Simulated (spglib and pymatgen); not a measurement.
Space group Imma (No. 74); a = 7.202 Å, b = 7.236 Å, c = 10.138 Å, α = β = γ = 90.00°

| atom | site | symmetry | x | y | z |
|---|---|---|---|---|---|
| Hf | 4d | .2/m. | 0.2500 | 0.2500 | 0.7500 |
| Cr | 4b | 2/m.. | 0.0000 | 0.0000 | 0.5000 |
| Cu | 4e | mm2 | 0.0000 | 0.2500 | 0.1211 |
| S | 8h | m.. | 0.0000 | 0.0029 | 0.7401 |
| S | 8i | .m. | 0.2704 | 0.2500 | 0.0010 |

**Question.** Generate every atomic position in the conventional cell.

**Answer.** 28 atoms, in fractional coordinates:

```tsv
atom	x	y	z
Hf	0.2500	0.2500	0.7500
Hf	0.2500	0.7500	0.2500
Hf	0.7500	0.2500	0.7500
Hf	0.7500	0.7500	0.2500
Cr	0.0000	0.0000	0.5000
Cr	0.0000	0.5000	0.5000
Cr	0.5000	0.0000	0.0000
Cr	0.5000	0.5000	0.0000
Cu	0.0000	0.2500	0.1211
Cu	0.0000	0.7500	0.8789
Cu	0.5000	0.2500	0.3789
Cu	0.5000	0.7500	0.6211
S	0.0000	0.0029	0.7401
S	0.0000	0.4971	0.7401
S	0.0000	0.5029	0.2599
S	0.0000	0.9971	0.2599
S	0.5000	0.0029	0.7599
S	0.5000	0.4971	0.7599
S	0.5000	0.5029	0.2401
S	0.5000	0.9971	0.2401
S	0.2296	0.2500	0.4990
S	0.2296	0.7500	0.5010
S	0.2704	0.2500	0.0010
S	0.2704	0.7500	0.9990
S	0.7296	0.2500	0.0010
S	0.7296	0.7500	0.9990
S	0.7704	0.2500	0.4990
S	0.7704	0.7500	0.5010
```

Coordinates from mp-1224445 of the Materials Project (computed, not measured). By spglib and pymatgen, symprec 0.01 Å.
